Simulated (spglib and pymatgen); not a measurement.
## NdRe$_{2}$ in P6₃/mmc

Space group P6₃/mmc (No. 194); a = b = 5.5078 Å, c = 8.9048 Å, α = β = 90.00°, γ = 120.00°

```csv
atom,site,symmetry,x,y,z
Nd,4f,3m.,0.3333,0.6667,0.0625
Re,2a,-3m.,0.0000,0.0000,0.0000
Re,6h,mm2,0.3398,0.1699,0.2500
```

Q: Generate every atomic position in the conventional cell.

A: 12 atoms, in fractional coordinates:

```
atom       x       y       z
----  ------  ------  ------
Nd    0.3333  0.6667  0.0625
Nd    0.3333  0.6667  0.4375
Nd    0.6667  0.3333  0.5625
Nd    0.6667  0.3333  0.9375
Re    0.0000  0.0000  0.0000
Re    0.0000  0.0000  0.5000
Re    0.1699  0.3398  0.7500
Re    0.1699  0.8301  0.7500
Re    0.3398  0.1699  0.2500
Re    0.6602  0.8301  0.7500
Re    0.8301  0.1699  0.2500
Re    0.8301  0.6602  0.2500
```

Coordinates from mp-1102378 of the Materials Project (computed, not measured). Worked out with spglib and pymatgen to 0.01 Å.
